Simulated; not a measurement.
# How many bands does the GW gap of In2O3 (R-3c) need?, part 2 of 2

Wanted: a G0W0 gap for In2O3 (R-3c) that is converged in bands and cutoff, or an estimate of the limit.

G0W0 on LDA, plane waves, PAW. Known limits of the many-body steps: not at the basis limit; no spin-orbit coupling; coarse k mesh.

So far. Step 4 (691 empty bands, screening to 180 eV): Against the run with 4×4×4 mesh, 321 empty bands, screening to 108 eV, the gap moves by +0.10 eV.

### Step 5. Changing the k mesh: 2×2×2 mesh, 321 empty bands, screening to 108 eV

Only the mesh changes. It samples the long-range screening, which converges on its own terms. Bands and cutoff differ from the step before, so it is read against an earlier run that matches them.

File input.yaml:

```yaml
crystal:
  lattice:
    - [2.7435, 1.5839604635, 4.8366666667]
    - [-2.7435, 1.5839604635, 4.8366666667]
    - [0.0, -3.167920927, 4.8366666667]
  atoms:
    - { symbol: In, position: [0.35731, 0.35731, 0.35731] }
    - { symbol: In, position: [0.14269, 0.14269, 0.14269] }
    - { symbol: In, position: [0.64269, 0.64269, 0.64269] }
    - { symbol: In, position: [0.85731, 0.85731, 0.85731] }
    - { symbol: O, position: [0.548, 0.952, 0.25] }
    - { symbol: O, position: [0.25, 0.548, 0.952] }
    - { symbol: O, position: [0.952, 0.25, 0.548] }
    - { symbol: O, position: [0.452, 0.048, 0.75] }
    - { symbol: O, position: [0.75, 0.452, 0.048] }
    - { symbol: O, position: [0.048, 0.75, 0.452] }
kpoints:
  mp_grid: { grid: [2, 2, 2] }
hamiltonian:
  xc: lda
scf:
  occupations: { method: fixed }
gw:
  n_empty_bands: 321
  ecut_chi: 108
  qp_bands: [v3, c3]
  qp_kpoints: band_edges
  screening: { model: contour_deformation }
```

Launch:

```bash
$ dft run input.yaml --threads 3 --pin off --max-ram 64512MiB --backend cuda --events-out ev --progress --plain --runs-dir out --devices 1 --max-vram 24GiB  # rebuilt from the run's record
```

Numbers of over 12 decimals in the logs are rounded to 6 here.

Log:

```text
GPUs: using 1 of 1 available (devices: 1).
[...]
concurrent solve slots: 2 of 3 are kept, ahead of what memory takes: no pass of the eigensolver takes more rounds on 2
[...]
GPU FFT provider: cuFFT
GPU libraries: cuBLAS 13.8.2, cuFFT 12.4.0, cuSOLVER 12.3.4
Crystal: 10 atoms, lattice volume = 126.109 Å³
Basis set: ecut = 420 eV, 2453 PW (Γ)
[...]
3    43      8.4134   -27.0081     4.8667   -21.9014  0.7056     8.1710     8.1733  root
     3    44      8.4134   -27.0081     4.8667   -21.9014  0.7056     8.1710     8.1733  root
     3    45     12.9077   -13.2709    -3.9878   -18.1734  0.7482    13.8664    13.8225  root
     3    46     12.9077   -13.2709    -3.9878   -18.1734  0.7482    13.8664    13.8225  root
     3    47     15.6064   -13.3434    -5.2291   -19.8664  0.7368    17.0110    16.9003  root ?
[key lines of the parts left out:]
SCF converged after 7 iterations
Free energy (F): -25161.207241 eV
Fermi energy:    8.568993 eV
```

It took 5.6 s on 1 × NVIDIA H100 80GB HBM3 (shared by 3 runs) with 3 threads of AMD EPYC 7R13 (Zen 3), shared host; peak memory 1.2 GiB; 6.1 s of CPU time.

This step gave:

```yaml
bands_summed: 365
rpa_eps_infinity_on_this_mesh_eigenvalues: 9.040, 9.040, 9.707
plane_waves_in_the_screening_matrix: 327
g0w0_gap_on_the_mesh: 2.129 eV
k_of_the_valence_top: 0, 0, 0
k_of_the_conduction_bottom: 0, 0, 0
starting_gap_on_the_mesh: 1.203 eV
least_direct_g0w0_gap_on_the_computed_points: 2.129 eV
```

Against the run with 4×4×4 mesh, 321 empty bands, screening to 108 eV, the gap moves by −0.23 eV. A band edge is found at another k point on this mesh.

### Step 6. Changing the frequency model: 4×4×4 mesh, 691 empty bands, screening to 180 eV, plasmon pole

A plasmon pole stands in for the full frequency dependence of the screening; this run shows what that costs in accuracy. Bands and cutoff differ from the step before, so it is read against an earlier run that matches them.

input.yaml, as its differences from that of step 5:

```diff
@@ -17,3 +17,3 @@
 kpoints:
-  mp_grid: { grid: [2, 2, 2] }
+  mp_grid: { grid: [4, 4, 4] }
 hamiltonian:
@@ -23,6 +23,6 @@
 gw:
-  n_empty_bands: 321
-  ecut_chi: 108
+  n_empty_bands: 691
+  ecut_chi: 180.0
   qp_bands: [v3, c3]
   qp_kpoints: band_edges
-  screening: { model: contour_deformation }
+  screening: { model: godby_needs }
```

Log:

```text
GPUs: using 1 of 1 available (devices: 1).
[...]
GPU FFT provider: cuFFT
GPU libraries: cuBLAS 13.8.2, cuFFT 12.4.0, cuSOLVER 12.3.4
Crystal: 10 atoms, lattice volume = 126.109 Å³
Basis set: ecut = 420 eV, 2453 PW (Γ)
Bands: 54, of which v1, the nominal top of the filled ones, is band 44 counted from 1 (43 counted from 0)
Symmetry: 12 space group operations
[...]
k-points: 13 of 64
[...]
1    43      8.4155   -26.6406     4.5607   -21.5208  0.7780     7.8545     7.8564  root
[...]
12    44      8.3946   -26.8800     4.4230   -21.9071  0.7792     7.8427     7.8447  root
    12    45     12.8990   -13.4434    -3.6904   -18.1731  0.8188    13.9413    13.9384  root
    12    46     12.8990   -13.4434    -3.6904   -18.1731  0.8188    13.9413    13.9384  root
    12    47     15.5984   -13.3819    -4.9847   -19.8692  0.8136    17.1130    17.1010  root
[key lines of the parts left out:]
SCF converged after 7 iterations
Free energy (F): -25161.335771 eV
Fermi energy:    8.582943 eV
```

Wall time 91 s (1 × NVIDIA H100 80GB HBM3 (shared by 3 runs) with 3 threads); peak memory 5.6 GiB; 3.2 min of CPU time.

Numbers from this step:

```yaml
bands_summed: 735
plasmon_pole_fit_frequency: 31.02 eV
rpa_eps_infinity_on_this_mesh_eigenvalues: 5.183, 5.319, 5.319
plane_waves_in_the_screening_matrix: 683
g0w0_gap_on_the_mesh: 2.480 eV
k_of_the_valence_top: 0, 0, 0.25
k_of_the_conduction_bottom: 0, 0, 0
starting_gap_on_the_mesh: 1.184 eV
least_direct_g0w0_gap_on_the_computed_points: 2.506 eV
```

Against the run with 4×4×4 mesh, 691 empty bands, screening to 180 eV, the gap moves by +0.02 eV.

### Step 7. Changing the files and raising the bands: 4×4×4 mesh, 1025 empty bands, screening to 234 eV, hard PAW files

Other atomic data (hard PAW) test the pseudisation: the cutoff goes from 420 to 930 eV and the valence electrons from 88 to 120, which opens shells that were frozen. Bands and screening cutoff change too, so the step is no clean test of the files.

input.yaml, as its differences from that of step 6:

```diff
@@ -20,2 +20,3 @@
   xc: lda
+  pseudopotentials: { kind: paw, source: dft }
 scf:
@@ -23,6 +24,6 @@
 gw:
-  n_empty_bands: 691
-  ecut_chi: 180.0
+  n_empty_bands: 1025
+  ecut_chi: 234.0
   qp_bands: [v3, c3]
   qp_kpoints: band_edges
-  screening: { model: godby_needs }
+  screening: { model: contour_deformation }
```

Log:

```text
GPUs: using 1 of 1 available (devices: 1).
[...]
GPU FFT provider: cuFFT
GPU libraries: cuBLAS 13.8.2, cuFFT 12.4.0, cuSOLVER 12.3.4
Crystal: 10 atoms, lattice volume = 126.109 Å³
Basis set: ecut = 930 eV, 8119 PW (Γ)
Bands: 72, of which v1, the nominal top of the filled ones, is band 60 counted from 1 (59 counted from 0)
Symmetry: 12 space group operations
[...]
k-points: 13 of 64
[...]
1    59     10.0334   -26.6383     4.3642   -21.5231  0.7296     9.2670     9.2824  root
[...]
12    60     10.0122   -26.8784     4.2271   -21.9106  0.7326     9.2570     9.2715  root
    12    61     14.5210   -13.4475    -3.9307   -18.1808  0.7840    15.3390    15.3236  root
    12    62     14.5210   -13.4475    -3.9307   -18.1808  0.7840    15.3390    15.3236  root
    12    63     17.2165   -13.3794    -5.3446   -19.8697  0.7657    18.4172    18.3621  root
[key lines of the parts left out:]
SCF converged after 9 iterations
Free energy (F): -38638.530325 eV
Fermi energy:    10.201296 eV
```

It took 2.2 min on 1 × NVIDIA H100 80GB HBM3 (shared by 3 runs) with 3 threads; peak memory 6.6 GiB.

Numbers from this step:

```
bands summed                                 : 1085
RPA ε∞ on this mesh (eigenvalues)            : 5.165, 5.306, 5.306
plane waves in the screening matrix          : 1015
G0W0 gap on the mesh                         : 2.552 eV
k of the valence top                         : 0, 0, 0.25
k of the conduction bottom                   : 0, 0, 0
starting gap on the mesh                     : 1.188 eV
least direct G0W0 gap on the computed points : 2.570 eV
```

Against the run with 4×4×4 mesh, 691 empty bands, screening to 180 eV, the gap moves by +0.10 eV.

### Step 8. Side by side

Times are wall times on 1 × NVIDIA H100 80GB HBM3 (shared by 3 runs) with 3 threads of AMD EPYC 7R13 (Zen 3), shared host. The host was busy with other work, so they are no guide to cost.

```
 mesh        files            frequency  bands summed  cutoff (eV)  start (eV)  G0W0 (eV)     time  host memory (GiB)
4×4×4  default PAW  contour deformation           157           54       1.184      2.279     25 s                1.2
4×4×4  default PAW  contour deformation           365          108       1.184      2.356     22 s                1.6
4×4×4  default PAW  contour deformation           735          180       1.184      2.456     37 s                2.9
2×2×2  default PAW  contour deformation           365          108       1.203      2.129    5.6 s                1.2
4×4×4  default PAW         plasmon pole           735          180       1.184      2.480     91 s                5.6
4×4×4     hard PAW  contour deformation          1085          234       1.188      2.552  2.2 min                6.6
```

How the two edges are built up, in eV (the quasiparticle level is the starting level plus Σx plus Σc less Vxc):

```csv
run,edge,start,Σx,Σc,Vxc,Z,QP
157 bands,valence top,8.54,-27.54,4.75,-22.73,0.75,8.49
157 bands,conduction bottom,9.77,-12.67,-3.09,-16.76,0.82,10.77
365 bands,valence top,8.58,-26.85,4.74,-21.76,0.74,8.23
365 bands,conduction bottom,9.77,-12.67,-3.27,-16.76,0.81,10.59
735 bands,valence top,8.58,-26.85,4.48,-21.76,0.73,7.98
735 bands,conduction bottom,9.77,-12.67,-3.43,-16.76,0.81,10.43
```

 Where G0W0 reorders the edges (157 bands), the two states listed lie further apart at the start than the starting gap.

### Step 9. Outcome

```yaml
157_bands_54_ev: 2.279 eV
365_bands_108_ev: 2.356 eV
735_bands_180_ev: 2.456 eV
estimated_limit_in_bands_and_cutoff: 2.56 eV
mesh_and_start: 4×4×4, LDA
```

In words: A line in one over the bands through the two highest rungs gives 2.56 eV, +0.10 eV from the top rung; the pair below can't check it, so it is rough. The rungs stand 0.28 eV (157 bands), 0.20 eV (365 bands) and 0.10 eV (735 bands) from it. From 157 to 735 bands the gap moves by +0.18 eV. On the 2×2×2 mesh in place of 4×4×4 the gap differs by −0.23 eV, of which +0.02 eV is already in the start. The plasmon-pole model gives +0.02 eV against contour deformation, 2 % of the correction, and saved no time in this program. With hard PAW files and 1085 bands the gap is 2.55 eV; the line for the default PAW files gives 2.49 eV at that count, a difference of +0.06 eV that holds the line's own error too. The many-body steps are scalar-relativistic: spin-orbit coupling is not in them.

[Paths, hosts, dates, memory and timing lines, banners, echoed tables and standing remarks are left out of the program output.]

[Logs are printed without paths, hosts, clocks, repeated set-up lines and the standing remarks that a program may print on its own settings, such as how far it seeks lower states.]

[Runs of the session that timed out or met a known fault of the program may be left out.]

[Cells called generated may have been cut or substituted from an entry of the Crystallography Open Database or the Materials Project.]

[Hosts, paths, dates, database ids (printed as entryN), source tags and the programs' standing remarks are cut or masked in the printed files.]
